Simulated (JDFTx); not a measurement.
An input for JDFTx (a modified build) (Fe(110), linear PCM (GLSSA13), water, 1 M NaCl; bohr, hartree) and the course of its log:

```
lattice \
  5.4103614838 2.7051807419 0.0000000000 \
  0.0000000000 3.8257032962 0.0000000000 \
  0.0000000000 0.0000000000 45.5423996035
coords-type Lattice
ion Fe 0.0000000000 0.0000000000 -0.1680062240 0
ion Fe 0.5000000000 0.0000000000 -0.0840031120 0
ion Fe 0.0000000000 0.0000000000 0.0000000000 0
ion Fe 0.5000000000 0.0000000000 0.0840031120 0
ion Fe 0.0000000000 0.0000000000 0.1680062240 0
ion-species pseudo/fe_pbe_v1.5.upf
elec-cutoff 20 100
elec-ex-corr gga-PBE
coulomb-interaction Slab 001
coulomb-truncation-embed 0 0 0
kpoint-folding 12 12 1
elec-smearing Fermi 0.004
elec-n-bands 56
spintype z-spin
elec-initial-magnetization 12 no
initial-magnetic-moments Fe 2.4 2.4 2.4 2.4 2.4
electronic-scf nIterations 100 energyDiffThreshold 1e-08 mixFraction 0.3
fluid LinearPCM
pcm-variant GLSSA13
fluid-solvent H2O
fluid-cation Na+ 1
fluid-anion Cl- 1
fluid-minimize nIterations 400 knormThreshold 1e-11
wavefunction read vac.wfns
elec-initial-eigenvals vac.eigenvals
dump-name f0.$VAR
dump End State Ecomponents EigStats BandEigs Forces ElecDensity IonicPositions Fillings Kpoints Dtot FluidDebug BoundCharge FluidDensity
```

```
[one cycle in 5 is shown, and the last three; fluid-solver lines are left out]
	FillingsUpdate:  mu: -0.164200414  nElectrons: 80.000000  magneticMoment: [ Abs: 13.17771  Tot: +12.58867 ]
SCF: Cycle:  0   F: -621.878471008798897   dF: -7.398e-06   |Residual|: 5.833e-04   |deigs|: 4.014e-05
	FillingsUpdate:  mu: -0.164058350  nElectrons: 80.000000  magneticMoment: [ Abs: 13.17683  Tot: +12.58830 ]
SCF: Cycle:  5   F: -621.878473415915892   dF: +6.179e-09   |Residual|: 1.626e-04   |deigs|: 6.243e-05
	FillingsUpdate:  mu: -0.163944140  nElectrons: 80.000000  magneticMoment: [ Abs: 13.17663  Tot: +12.58727 ]
SCF: Cycle: 10   F: -621.878473310582081   dF: +1.667e-07   |Residual|: 1.584e-04   |deigs|: 2.602e-05
	FillingsUpdate:  mu: -0.163970613  nElectrons: 80.000000  magneticMoment: [ Abs: 13.17652  Tot: +12.58687 ]
SCF: Cycle: 15   F: -621.878473437698631   dF: +9.979e-08   |Residual|: 9.700e-05   |deigs|: 2.691e-05
	FillingsUpdate:  mu: -0.164021852  nElectrons: 80.000000  magneticMoment: [ Abs: 13.17654  Tot: +12.58685 ]
SCF: Cycle: 20   F: -621.878473518167652   dF: +1.659e-08   |Residual|: 5.106e-05   |deigs|: 5.716e-05
	FillingsUpdate:  mu: -0.163985704  nElectrons: 80.000000  magneticMoment: [ Abs: 13.17654  Tot: +12.58683 ]
SCF: Cycle: 25   F: -621.878473470149515   dF: +7.091e-08   |Residual|: 7.661e-05   |deigs|: 1.157e-05
	FillingsUpdate:  mu: -0.163977979  nElectrons: 80.000000  magneticMoment: [ Abs: 13.17654  Tot: +12.58683 ]
SCF: Cycle: 30   F: -621.878473485950053   dF: +5.266e-08   |Residual|: 7.290e-05   |deigs|: 1.603e-05
	FillingsUpdate:  mu: -0.163972432  nElectrons: 80.000000  magneticMoment: [ Abs: 13.17653  Tot: +12.58683 ]
SCF: Cycle: 35   F: -621.878473263727187   dF: +2.699e-07   |Residual|: 1.586e-04   |deigs|: 1.904e-05
	FillingsUpdate:  mu: -0.163977017  nElectrons: 80.000000  magneticMoment: [ Abs: 13.17653  Tot: +12.58683 ]
SCF: Cycle: 40   F: -621.878473531876466   dF: +1.178e-09   |Residual|: 2.091e-05   |deigs|: 1.589e-05
	FillingsUpdate:  mu: -0.163993945  nElectrons: 80.000000  magneticMoment: [ Abs: 13.17653  Tot: +12.58683 ]
SCF: Cycle: 45   F: -621.878473538481899   dF: -2.784e-07   |Residual|: 2.136e-05   |deigs|: 2.161e-05
	FillingsUpdate:  mu: -0.163974717  nElectrons: 80.000000  magneticMoment: [ Abs: 13.17653  Tot: +12.58683 ]
SCF: Cycle: 50   F: -621.878473507784747   dF: +2.843e-09   |Residual|: 5.079e-05   |deigs|: 2.339e-05
	FillingsUpdate:  mu: -0.163986583  nElectrons: 80.000000  magneticMoment: [ Abs: 13.17653  Tot: +12.58683 ]
SCF: Cycle: 55   F: -621.878473534608020   dF: +3.450e-09   |Residual|: 2.637e-05   |deigs|: 6.162e-06
	FillingsUpdate:  mu: -0.163988360  nElectrons: 80.000000  magneticMoment: [ Abs: 13.17653  Tot: +12.58683 ]
SCF: Cycle: 60   F: -621.878473536931892   dF: -6.743e-08   |Residual|: 2.637e-05   |deigs|: 2.678e-05
	FillingsUpdate:  mu: -0.163975426  nElectrons: 80.000000  magneticMoment: [ Abs: 13.17653  Tot: +12.58683 ]
SCF: Cycle: 65   F: -621.878473532168186   dF: -1.387e-08   |Residual|: 2.300e-05   |deigs|: 2.087e-05
	FillingsUpdate:  mu: -0.163977434  nElectrons: 80.000000  magneticMoment: [ Abs: 13.17653  Tot: +12.58683 ]
SCF: Cycle: 70   F: -621.878473535211924   dF: -1.304e-08   |Residual|: 2.578e-05   |deigs|: 1.460e-05
	FillingsUpdate:  mu: -0.163975274  nElectrons: 80.000000  magneticMoment: [ Abs: 13.17653  Tot: +12.58683 ]
SCF: Cycle: 75   F: -621.878473528550899   dF: -7.916e-09   |Residual|: 3.781e-05   |deigs|: 1.608e-05
	FillingsUpdate:  mu: -0.163964837  nElectrons: 80.000000  magneticMoment: [ Abs: 13.17653  Tot: +12.58683 ]
SCF: Cycle: 80   F: -621.878473529749272   dF: -4.609e-08   |Residual|: 3.103e-05   |deigs|: 2.794e-05
	FillingsUpdate:  mu: -0.163988696  nElectrons: 80.000000  magneticMoment: [ Abs: 13.17653  Tot: +12.58683 ]
SCF: Cycle: 85   F: -621.878473532989574   dF: -8.533e-08   |Residual|: 3.181e-05   |deigs|: 2.163e-05
	FillingsUpdate:  mu: -0.164018009  nElectrons: 80.000000  magneticMoment: [ Abs: 13.17653  Tot: +12.58683 ]
SCF: Cycle: 90   F: -621.878472816529893   dF: +7.196e-07   |Residual|: 2.578e-04   |deigs|: 4.266e-05
	FillingsUpdate:  mu: -0.163978907  nElectrons: 80.000000  magneticMoment: [ Abs: 13.17653  Tot: +12.58683 ]
SCF: Cycle: 95   F: -621.878473536988963   dF: -5.443e-09   |Residual|: 1.658e-05   |deigs|: 1.242e-05
	FillingsUpdate:  mu: -0.163987597  nElectrons: 80.000000  magneticMoment: [ Abs: 13.17653  Tot: +12.58683 ]
SCF: Cycle: 97   F: -621.878473534846989   dF: -5.393e-08   |Residual|: 3.913e-05   |deigs|: 2.530e-05
	FillingsUpdate:  mu: -0.163974705  nElectrons: 80.000000  magneticMoment: [ Abs: 13.17653  Tot: +12.58683 ]
SCF: Cycle: 98   F: -621.878473365914601   dF: +1.689e-07   |Residual|: 1.175e-04   |deigs|: 1.468e-05
	FillingsUpdate:  mu: -0.163993285  nElectrons: 80.000000  magneticMoment: [ Abs: 13.17653  Tot: +12.58683 ]
SCF: Cycle: 99   F: -621.878473532368048   dF: -1.665e-07   |Residual|: 2.870e-05   |deigs|: 2.003e-05
SCF: None of the convergence criteria satisfied after 100 iterations.
IonicMinimize: Iter:   0  F: -621.878473532368048  |grad|_K:  0.000e+00
IonicMinimize: Converged (|grad|_K<1.000000e-04).
```

This run gave no converged result. The loop ran out of cycles short of its threshold. It has stalled and not diverged: the last ten energies span 1e-06 Ha, so the total is near its end, but levels, forces and charges aren't shown converged.
